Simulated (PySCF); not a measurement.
Gas-phase reaction: 2 PH + 2 NH2OH = HPO2 + PH3 + 2 NH2

Method: PySCF energies (xtb for GFN2) plus ideal-gas RRHO corrections (1 bar). † marks an energy on the PBE0/def2-TZVP geometry and frequencies; other levels use their own. MP2 freezes the core. Open shells (unrestricted): PH (multiplicity 3), NH2 (multiplicity 2); the rest are closed-shell singlets. GFN2 has no spin-polarisation term. HPO2: computed as isolated molecules; such fragments, hydroxides, amides, oligomers or adducts are transient or little studied in the gas. MP2 isn't extrapolated to the basis-set limit; its ΔH°(298 K) is -370.0 kJ in def2-SVP and -459.4 kJ in def2-TZVPP. The harmonic model lacks anharmonicity and excited electronic states, which grow with temperature; levels with a mode under 35 cm⁻¹ are left out. Internal rotation in NH2OH, HPO2 is treated as a harmonic vibration of one conformer, which makes the entropy rough.

| level | ΔE electronic, kJ | ΔH°(298 K), kJ | ΔS°(298 K), J/K | ΔG°(800 K), kJ |
|---|---|---|---|---|
| GFN2-xTB | -339 | -359 | -8 | -354 |
| MP2/def2-SVP† | -341 | -370 | 1 | -373 |
| MP2/def2-TZVPP† | -430 | -459 | 1 | -462 |
| PBE/def2-SVP | -353 | -381 | 1 | -384 |
| PBE0/def2-SVP† | -334 | -364 | 1 | -366 |
| ωB97M-V/def2-TZVP† | -453 | -482 | 1 | -485 |
| ωB97X-V/def2-TZVP† | -442 | -472 | 1 | -474 |
ΔH° is lowest at ωB97M-V/def2-TZVP† and highest at GFN2-xTB. No reference value is set beside these.
